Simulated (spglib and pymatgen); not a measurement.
Space group I4/mcm (No. 140); a = b = 5.876 Å, c = 8.418 Å, α = β = γ = 90.00°

```
atom  site  symmetry       x       y       z
----  ----  --------  ------  ------  ------
K       4b      -42m  0.0000  0.5000  0.2500
Mn      4c     4/m..  0.0000  0.0000  0.0000
F       4a       422  0.0000  0.0000  0.2500
F       8h      m.2m  0.2856  0.2144  0.0000
```

**Question.** Do the factor-group analysis of the Γ-point phonons.

**Answer.** Point group 4/mmm, 10 atoms in the primitive cell, 30 modes. Γ = A1g + 2A2g + B1g + 2B2g + 3Eg + A1u + 4A2u + B1u + 6Eu. Acoustic: A2u + Eu. IR active: 3A2u + 5Eu. Raman active: A1g + B1g + 2B2g + 3Eg. Silent: 2A2g + A1u + B1u. (Labels as in phonopy's character tables, standard setting.)

**Question.** State what symmetry allows for the dielectric, piezoelectric and elastic tensors.

**Answer.** 
```
Item                                                                                   Result
------------------------  -------------------------------------------------------------------
Point group                                                                             4/mmm
Centre of inversion                                                                       yes
Chiral (Sohncke) group                                                                     no
Spontaneous polarisation                                                            forbidden
Dielectric tensor                                       2 independent; non-zero ε11, ε22, ε33
Piezoelectric tensor                                                                 all zero
Elastic tensor            6 independent; non-zero C11, C12, C13, C22, C23, C33, C44, C55, C66
```

(Cartesian frame: a along x, b in the xy plane; Voigt indices.)

Structure: Materials Project mp-555359, relaxed with DFT. (spglib and pymatgen; tolerance 0.01 Å.)
